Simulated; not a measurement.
Species: Au$_{3}$ (charge 0, doublet). The spin state was set by rule; other spins were not relaxed. 
Structure (B3LYP-D3(BJ)/def2-TZVP minimum search):
SMILES: [Au][Au][Au]
```xyz
3

Au    -0.0013    -0.0083    -0.7396
Au     2.3527     0.0054     0.3657
Au    -2.3514     0.0028     0.3738
```
Charge 0, spin multiplicity 2.

Total electronic energies in hartree. Valence correlation only, unless marked. Open shells are spin-unrestricted. Spin-orbit coupling is left out. The frozen core is the preceding noble-gas configuration, with the filled d and f shells of earlier blocks. Past Kr the def2 sets carry scalar-relativistic core potentials. CBS(X,Y): correlation extrapolated as X^-3; Hartree-Fock from the larger set. The bracket is a focal-point correction in the basis named.

| level | program | energy (Eh) |
|---|---|---|
| HF/def2-TZVPP | unnamed code | -404.40335 |
| PBE-D3(BJ)/def2-TZVPD | unnamed code + dftd3 | -407.37039 |
| B3LYP-D4/def2-TZVPD | unnamed code + dftd4 | -407.39494 |
| PBE0-D3(BJ)/def2-TZVP | unnamed code + dftd3 | -407.21963 |
| PBE0-D3(BJ)/def2-TZVPD | unnamed code + dftd3 | -407.22127 |
| PBE0/def2-TZVPD | unnamed code | -407.21748 |
| r2SCAN0/def2-TZVPD | unnamed code | -407.22058 |
| HSE06-D3(BJ)/def2-TZVPD | unnamed code + dftd3 | -407.22102 |
| CAM-B3LYP-D4/def2-TZVPD | unnamed code + dftd4 | -407.08754 |
| CAM-B3LYP/def2-TZVPD | unnamed code | -407.08353 |
| B2GP-PLYP-D4/def2-TZVPD | unnamed code + dftd4 | -406.35116 |
| B2PLYP/def2-TZVPD | unnamed code | -406.54079 |
| RI-MP2/def2-TZVPP | unnamed code | -405.59339 |
| SCS-MP2/def2-SVPD | unnamed code | -405.13693 |
| RI-MP2/CBS(def2-TZVPPD,def2-QZVPPD)+[CCSD(T)-MP2]/def2-SVPD | unnamed code | -405.6992 |

Totals of different functionals don't rank their quality; only differences between species are comparable.
